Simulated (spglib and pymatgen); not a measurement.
Simulated powder pattern, Fe Kα, λ = 1.93735 Å (kinematic, ideal powder, no thermal factors, no anomalous dispersion; the 14 strongest lines at most, above 1 %, up to 2θ = 90°):

| 2θ (°) | I/Imax (%) |
|---|---|
| 30.11 | 17 |
| 30.42 | 12 |
| 33.83 | 22 |
| 41.97 | 18 |
| 43.33 | 100 |
| 44.21 | 26 |
| 44.84 | 15 |
| 54.61 | 10 |
| 62.60 | 17 |
| 63.30 | 14 |
| 64.80 | 13 |
| 71.48 | 17 |
| 80.44 | 11 |
| 80.74 | 21 |

Q: To which candidate does the pattern belong?
A) Tb3GaO6, Cmc2₁ (No. 36), a = 8.8789 Å, b = 11.1301 Å, c = 5.4308 Å, α = β = γ = 90.00°
B) Tb6CoBr10, P-1 (No. 2), a = 7.2998 Å, b = 8.9770 Å, c = 9.1593 Å, α = 108.24°, β = 97.19°, γ = 105.38°
C) TbCoO3, Pnma (No. 62), a = 5.4098 Å, b = 7.3839 Å, c = 5.1481 Å, α = β = γ = 90.00°
D) Tb3Co11B4, P6/mmm (No. 191), a = b = 5.0368 Å, c = 9.7640 Å, α = β = 90.00°, γ = 120.00°

A: C, TbCoO3, Pnma (No. 62), a = 5.4098 Å, b = 7.3839 Å, c = 5.1481 Å, α = β = γ = 90.00°

Other candidates: Tb3GaO6, DFT-relaxed, Materials Project mp-31112; Tb3Co11B4, DFT-relaxed, Materials Project mp-1188805; Tb6CoBr10, DFT-relaxed, Materials Project mp-1188309.

Structure: Materials Project mp-19802, relaxed with DFT. (spglib and pymatgen; tolerance 0.01 Å.)
